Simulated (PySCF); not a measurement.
Gas-phase reaction: 3 SiH₂(NH₂)₂ ⇌ 2 N + 4 NH₃ + c-Si₃H₆

Computed with PySCF (xtb for GFN2) and rigid-rotor harmonic-oscillator thermochemistry at 1 bar. † marks an energy on the PBE0/def2-TZVP geometry and frequencies; other levels use their own. CCSD(T) freezes the core. 6-31G* has spherical d functions here. Open shells (unrestricted): N (multiplicity 4); the rest are closed-shell singlets. GFN2 has no spin-polarisation term. B3LYP is the form with VWN-RPA correlation. SiH₂(NH₂)₂, c-Si₃H₆: computed as isolated molecules; such fragments, hydroxides, amides, oligomers or adducts are transient or little studied in the gas. CCSD(T) isn't extrapolated to the basis-set limit.

| level | ΔH°(298 K), kJ |
|---|---|
| B3LYP/6-31G* | 1393 |
| B3LYP/def2-TZVP† | ___ |
| BLYP/def2-TZVP† | 1455 |
| CCSD(T)/def2-TZVPP† | ___ |
| GFN2-xTB | ___ |
| HF/def2-TZVP† | 1006 |

**Question.** Fill in the missing entries.

**Answer.** 
- B3LYP/def2-TZVP†, ΔH°(298 K), kJ: 1464
- CCSD(T)/def2-TZVPP†, ΔH°(298 K), kJ: 1404
- GFN2-xTB, ΔH°(298 K), kJ: 2385
